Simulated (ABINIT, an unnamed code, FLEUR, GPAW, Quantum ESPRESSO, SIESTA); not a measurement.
Code comparison for ScHO₂ (P1, 4 atoms in the cell)

Self-consistent single point.

```
CELL_PARAMETERS angstrom
      1.61659     0.93334     4.53092
     -1.61659     0.93334     4.53092
      0.00000    -1.86668     4.53092
ATOMIC_POSITIONS crystal
  Sc 0.06769 0.01916 0.95036
  H  0.48042 0.50297 0.49656
  O  0.57001 0.56759 0.61160
  O  0.38188 0.41028 0.44147
```

Shared settings, as the unnamed code writes them: kpoints.mp_grid.grid = 2 2 2; scf.occupations.method = fixed. Potentials and cutoffs stand in the table.

```tsv
code	model	pressure (GPa)	largest force (eV/Å)	gap on the mesh (eV)	cutoff
GPAW	LDA (Perdew-Wang 92), GPAW PAW datasets LDA (gpaw-data 1.0.1)	–	4.657	3.147	900 eV
ABINIT	LDA (PW92), PAW (JTH v2.0 LDA PAW)	-1.43	4.838	3.138	30 Ha
SIESTA	LDA PW92, numerical atomic orbitals DZP, PseudoDojo LDA standard norm-conserving potentials (rewritten from UPF to PSML)	-2.29	5.039	3.015	grid 350 Ry
FLEUR	LDA (Perdew-Zunger), all-electron FLAPW (FLEUR), scalar-relativistic valence	–	4.831	3.167	Kmax 4.8 1/bohr
unnamed code	LDA (PW92), PAW files made with PBE	-1.93	4.751	3.148	default
Quantum ESPRESSO	LDA (PZ), GBRV 1.5 ultrasoft (LDA) pseudopotentials	-1.10	4.819	3.150	50 Ry
```

Size of the force on each atom (eV/Å): Sizes of forces hide their directions.

| code | Sc1 | H2 | O3 | O4 |
|---|---|---|---|---|
| GPAW | 4.657 | 1.995 | 2.974 | 2.414 |
| ABINIT | 4.838 | 1.987 | 2.915 | 2.534 |
| SIESTA | 5.039 | 2.108 | 3.074 | 2.644 |
| FLEUR | 4.831 | 1.912 | 3.080 | 2.459 |
| unnamed code | 4.751 | 1.974 | 2.915 | 2.468 |
| Quantum ESPRESSO | 4.819 | 2.049 | 2.922 | 2.538 |

A dash marks a value that a program does not give, or that is left out as unsure.

Gaps are read on the mesh.

The spread over the programs that give each value: pressure within 1.19 GPa; largest force within 0.382 eV/Å; gap on the mesh within 0.152 eV.

SIESTA uses small atom-centred bases, whose incompleteness enters pressures, forces and empty levels differently from a plane-wave cutoff. FLEUR treats all electrons, but the usual bases taken here (sphere radii, linearisation, local orbitals, empty states) were not tested for convergence, so the values are no reference for the others. The unnamed code's pressure is given at a fixed set of plane waves, as the other plane-wave codes print theirs; with its correction for the finite basis it is -1.47 GPa (the shift of 0.46 GPa shows how far the cutoff is from converged). The pressure of GPAW is left out: its cutoff lies under the one at which its stress was checked. The same LDA comes in different parametrisations, which differ slightly. In the gap, SIESTA (by 0.133) lies more than 0.12 eV from the median of the plane-wave programs. In the force vectors, GPAW (by 0.172), SIESTA (by 0.259) and FLEUR (by 0.166) lie more than 0.08 eV/Å from the median of the plane-wave programs.

On the base mesh (8 8 8) the same programs gave: the unnamed code pressure -2.78 GPa, gap on the mesh 3.251 eV; Quantum ESPRESSO pressure -1.92 GPa, gap on the mesh 3.252 eV; ABINIT pressure -2.25 GPa, gap on the mesh 3.240 eV; GPAW gap on the mesh 3.250 eV; FLEUR gap on the mesh 3.277 eV; SIESTA pressure -2.76 GPa, gap on the mesh 3.126 eV.

The values differ from the base mesh's, so the mesh still matters here: the table compares the programs at equal settings.

The starting cell comes from a database of computed structures (which also holds hypothetical and non-ambient phases and stackings), without a prior relaxation at this level. Its atoms were displaced at random from the sites of space group no. 166.

Left out of this page: CP2K (on another mesh).

Keys are those of the unnamed code.
